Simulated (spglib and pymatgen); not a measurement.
## Hf4NbGe4: one structure

Space group Pnma (No. 62); a = 6.903 Å, b = 13.410 Å, c = 7.025 Å, α = β = γ = 90.00°

```tsv
atom	site	symmetry	x	y	z
Hf	8d	1	0.1520	0.6245	0.1704
Hf	8d	1	0.0132	0.0954	0.3227
Nb	4c	.m.	0.1749	0.2500	0.9975
Ge	8d	1	0.1909	0.0393	0.9673
Ge	4c	.m.	0.3141	0.2500	0.3527
Ge	4c	.m.	0.0470	0.2500	0.6090
```

Primitive lattice vectors (Å):
```
 6.9029   0.0000   0.0000
 0.0000  13.4102   0.0000
 0.0000   0.0000   7.0250
```

### Question
Compute the reciprocal basis b1, b2, b3 (a_i·b_j = 2π δ_ij).

### Answer
rows in 1/Å:
```
0.9102  0.0000  0.0000
0.0000  0.4685  0.0000
0.0000  0.0000  0.8944
```

Zone volume 0.3814 Å⁻³.

### Question
How many irreducible k-points remain of a Γ-centred 7×4×6 mesh, with time reversal?

### Answer
48 of 168.

Structure: Materials Project mp-571038, relaxed with DFT. Worked out with spglib and pymatgen to 0.01 Å.
